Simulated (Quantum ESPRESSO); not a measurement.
**Predicting one run from its neighbours: the energy against the cutoff, LiH (I4mm, 2 atoms in the cell)**

```
LiH
1.0
    0.00000     2.05020     2.05020
    2.05020     0.00000     2.05020
    2.05020     2.05020     0.00000
Li H
1 1
Direct
  0.01219   0.01219   0.98781
  0.50000   0.50000   0.50000
```

Method of the run: PBE, SSSP 1.1.2 efficiency (PBE) pseudopotentials (plane waves; Quantum ESPRESSO).

Base settings: ecutwfc = 55 Ry; ecutrho = 440 Ry; occupations = smearing; smearing = fd; degauss = 0.0036749 Ry; potentials = {Li: li_pbe_v1.4.uspp.F.UPF, H: H.pbe-rrkjus_psl.1.0.0.UPF}; K_POINTS = automatic 4 4 4 0 0 0; conv_thr = 1e-09 Ry; mixing_beta = 0.3.

The last step of the ladder, which sets the zero, is ecutwfc = 132 Ry.

The starting cell has typed, rounded lattice constants, without a prior relaxation at this level. Its lattice was rescaled by up to half a per cent. One atom was moved a little off its site on purpose.

An empirical form for the window shown: the miss falls exponentially with the largest wave vector, which goes as √cutoff: ln(ΔF) = a + b·√cutoff.

| ecutwfc | √cutoff (√Ry) | F less the last step's (meV/atom) | ln of it |
|---|---|---|---|
| 25 Ry | 5.000 | 77.54 | 4.351 |
| 28 Ry | 5.292 | 31.54 | 3.451 |
| 30 Ry | 5.477 | ? | ? |
| 33 Ry | 5.745 | 9.41 | 2.242 |
| 38 Ry | 6.164 | 3.86 | 1.351 |

**Question.** Fit the line to the 4 rows given and predict the withheld one.

**Answer.** Means: x̄ = 5.5503, ȳ = 2.8487. Σ(x − x̄)(y − ȳ) = -2.020 and Σ(x − x̄)² = 0.7841, so b = -2.576 and a = ȳ − b·x̄ = 17.146; ΔF halves for each 0.27 in √cutoff. The largest residual of the fitted rows is 0.10. At x = 5.477 the line gives 3.037, that is 20.8 meV/atom. The run gave 19.02 meV/atom, a miss of 1.78 meV/atom (9 %). The table is a window of a longer ladder. The rows were chosen because the form fits them, the withheld one included, so this shows the method and is no test of the form.

Left out of this page: 10 runs of the series outside the window shown, repeating another row's setting, or not comparable.
